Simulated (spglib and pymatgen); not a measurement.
Simulated powder pattern, Fe Kα, λ = 1.93735 Å (kinematic, ideal powder, no thermal factors, no anomalous dispersion; the 14 strongest lines at most, above 1 %, up to 2θ = 90°):

```csv
2θ (°),I/Imax (%)
17.56,23
35.54,14
36.66,3.3
40.92,100
51.98,39
66.01,26
67.48,25
68.90,3.3
75.24,5.6
77.28,10
80.67,15
86.73,1.4
88.71,9.1
```

Question: Which structure gives this pattern?
(A) MgSe, Fm-3m (No. 225), a = b = c = 5.4675 Å, α = β = γ = 90.00°
(B) TiSe, P6₃/mmc (No. 194), a = b = 3.4291 Å, c = 6.7651 Å, α = β = 90.00°, γ = 120.00°
(C) TiSe2, P-3m1 (No. 164), a = b = 3.5566 Å, c = 6.3476 Å, α = β = 90.00°, γ = 120.00°
(D) TiS2, C2/m (No. 12), a = 5.9357 Å, b = 3.4270 Å, c = 11.2459 Å, α = γ = 90.00°, β = 95.54°

Answer: C, TiSe2, P-3m1 (No. 164), a = b = 3.5566 Å, c = 6.3476 Å, α = β = 90.00°, γ = 120.00°

Other candidates: TiSe, DFT-relaxed, Materials Project mp-568789; TiS2, DFT-relaxed, Materials Project mp-1062030; MgSe, DFT-relaxed, Materials Project mp-10760.

Structure: Materials Project mp-2194, relaxed with DFT. Analysis: spglib and pymatgen, 0.01 Å.
